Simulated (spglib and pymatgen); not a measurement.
Space group Cmc2₁ (No. 36); a = 25.405 Å, b = 5.648 Å, c = 5.688 Å, α = 90.00°, β = 90.00°, γ = 90.00°

```csv
atom,site,symmetry,x,y,z
Sr,4a,m..,0.0000,0.7484,0.4834
Nb,8b,1,0.0827,0.2487,0.4753
Bi,8b,1,0.2003,0.2862,0.0656
O,8b,1,0.4347,0.0242,0.2160
O,8b,1,0.0863,0.0290,0.1691
O,8b,1,0.2493,0.0216,0.2744
O,4a,m..,0.0000,0.1935,0.4340
O,8b,1,0.1551,0.3311,0.4379
```

Task: With the formal charges Sr +2, Nb +5, Bi +3, O -2, give the electrostatic site potentials and the Ewald energy per formula unit.

Result: Ewald energy -572.04 eV per SrNb2Bi2O9 (-55193 kJ/mol). Potentials: Sr (4a) -15.65 V, Nb (8b) -48.13 V, Bi (8b) -34.94 V, O (8b at 0.435, 0.024, 0.216) 28.60 V, O (8b at 0.086, 0.029, 0.169) 28.34 V, O (8b at 0.249, 0.022, 0.274) 13.06 V, O (4a) 28.44 V, O (8b at 0.155, 0.331, 0.438) 21.24 V (zero of potential: the cell average). This is the point-charge term alone, without repulsion, polarisation or covalency.

The structure is the DFT-relaxed one (GGA, GGA+U or r2SCAN) of Materials Project entry mp-23614. By spglib and pymatgen, symprec 0.01 Å.
